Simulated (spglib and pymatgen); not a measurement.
```
Cr2Rh2C
1.0
    1.36203     0.78637     8.70810
   -1.36203     0.78637     8.70810
    0.00000    -1.57273     8.70810
Cr Rh C
2 2 1
Cartesian
  0.00000   0.00000  16.26741
  0.00000   0.00000   9.85688
  0.00000   0.00000   3.18951
  0.00000   0.00000  22.93478
  1.36203   0.78637   8.70810
```

Give the reciprocal lattice vectors (with 2π) and the volume of the Brillouin zone.

rows in 1/Å:
```
 2.3066   1.3317   0.2405
-2.3066   1.3317   0.2405
 0.0000  -2.6634   0.2405
```

Zone volume 4.433 Å⁻³.

How many irreducible k-points remain of a Γ-centred 18×18×18 mesh, with time reversal?

580 of 5832.

Coordinates from mp-1226355 of the Materials Project (computed, not measured). Analysis: spglib and pymatgen, 0.01 Å.
